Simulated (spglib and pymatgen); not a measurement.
## Sc3(NiGe)4: one structure

```
Sc3(NiGe)4
1.0
   -1.94604     3.28737     6.42530
    1.94604    -3.28737     6.42530
    1.94604     3.28737    -6.42530
Sc Ni Ge
3 4 4
Direct
  0.37316   0.87316   0.50000
  0.62684   0.12684   0.50000
  0.00000   0.00000   0.00000
  0.98146   0.67789   0.30357
  0.01854   0.32211   0.69643
  0.37432   0.67789   0.69643
  0.62568   0.32211   0.30357
  0.78104   0.78104   0.00000
  0.21896   0.21896   0.00000
  0.30444   0.50000   0.80444
  0.69556   0.50000   0.19556
```

Q: Compute the reciprocal basis b1, b2, b3 (a_i·b_j = 2π δ_ij).

A: rows in 1/Å:
```
0.0000  0.9557  0.4889
1.6144  0.0000  0.4889
1.6144  0.9557  0.0000
```

Zone volume 1.509 Å⁻³.

Q: How many irreducible k-points remain of a Γ-centred 13×13×13 mesh, with time reversal?

A: 343 of 2197.

Structure: Materials Project mp-22490, relaxed with DFT. Analysis: spglib and pymatgen, 0.01 Å.
